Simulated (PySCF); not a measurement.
Gas-phase reaction: SiHCl₃ + SiH₃Cl ⇌ 2 SiH₂Cl + Cl₂

Computed with PySCF and rigid-rotor harmonic-oscillator thermochemistry at 1 bar. † marks an energy on the PBE0/def2-TZVP geometry and frequencies; other levels use their own. CCSD(T) freezes the core. Open shells (unrestricted): SiH₂Cl (multiplicity 2); the rest are closed-shell singlets. SiH₂Cl: computed as isolated molecules; such fragments, hydroxides, amides, oligomers or adducts are transient or little studied in the gas. CCSD(T) isn't extrapolated to the basis-set limit; its ΔH°(298 K) is 671.8 kJ in def2-SVP and 680.2 kJ in def2-TZVPP. The harmonic model lacks anharmonicity and excited electronic states, which grow with temperature; levels with a mode under 35 cm⁻¹ are left out.

ΔH° and ΔS° at 298 K: CCSD(T)/def2-SVP† 672 kJ, 182 J/K; CCSD(T)/def2-TZVPP† 680 kJ, 182 J/K; M06-2X/def2-TZVP† 669 kJ, 182 J/K; PBE0/def2-QZVP† 650 kJ, 182 J/K; PBE0/def2-TZVP 653 kJ, 182 J/K; LDA/def2-TZVP† 683 kJ, 182 J/K.

### Question
With the heat capacities included, give log10 K (1 bar) at 800, 1000, 1200, 1800, 2000 K from CCSD(T)/def2-SVP†, CCSD(T)/def2-TZVPP†, M06-2X/def2-TZVP†, PBE0/def2-QZVP†, PBE0/def2-TZVP, LDA/def2-TZVP†.

### Answer
```tsv
T (K)	CCSD(T)/def2-SVP†	CCSD(T)/def2-TZVPP†	M06-2X/def2-TZVP†	PBE0/def2-QZVP†	PBE0/def2-TZVP	LDA/def2-TZVP†
800	-34.4	-35.0	-34.3	-33.0	-33.2	-35.1
1000	-25.7	-26.1	-25.6	-24.6	-24.7	-26.3
1200	-19.9	-20.2	-19.8	-18.9	-19.1	-20.4
1800	-10.3	-10.5	-10.2	-9.6	-9.7	-10.6
2000	-8.4	-8.6	-8.3	-7.8	-7.9	-8.6
```
